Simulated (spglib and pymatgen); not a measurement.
## Y6FeBi2 structure problem

```yaml
crystal:
  lattice:
    - [8.36833, 0.00000, 0.00000]
    - [-4.18416, 7.24719, 0.00000]
    - [0.00000, 0.00000, 4.21960]
  atoms:
    - { symbol: Y, position: [0.23283, 0.00000, 0.50000] }
    - { symbol: Y, position: [0.76717, 0.76717, 0.50000] }
    - { symbol: Y, position: [0.00000, 0.23283, 0.50000] }
    - { symbol: Y, position: [0.60405, 0.00000, 0.00000] }
    - { symbol: Y, position: [0.39595, 0.39595, 0.00000] }
    - { symbol: Y, position: [0.00000, 0.60405, 0.00000] }
    - { symbol: Fe, position: [0.00000, 0.00000, 0.00000] }
    - { symbol: Bi, position: [0.33333, 0.66667, 0.50000] }
    - { symbol: Bi, position: [0.66667, 0.33333, 0.50000] }
```

Q: Compute the reciprocal basis b1, b2, b3 (a_i·b_j = 2π δ_ij).

A: rows in 1/Å:
```
0.7508  0.4335  0.0000
0.0000  0.8670  0.0000
0.0000  0.0000  1.4890
```

Zone volume 0.9693 Å⁻³.

Q: Reduce the Γ-centred 3×3×5 Monkhorst–Pack mesh by symmetry and time reversal: how many points are left?

A: 9 of 45.

Q: Give a standard band path and its points in this reciprocal basis.

A: Several could match; the one computed here: the path of Hinuma et al. (seekpath, lattice type hP2): Γ–M, M–K, K–Γ, Γ–A, A–L, L–H, H–A, L–M, H–K.

```
point      k1      k2      k3
-----  ------  ------  ------
Γ      0.0000  0.0000  0.0000
M      0.5000  0.0000  0.0000
K      0.3333  0.3333  0.0000
A      0.0000  0.0000  0.5000
L      0.5000  0.0000  0.5000
H      0.3333  0.3333  0.5000
```

Coordinates from mp-1205841 of the Materials Project (computed, not measured). By spglib and pymatgen, symprec 0.01 Å.
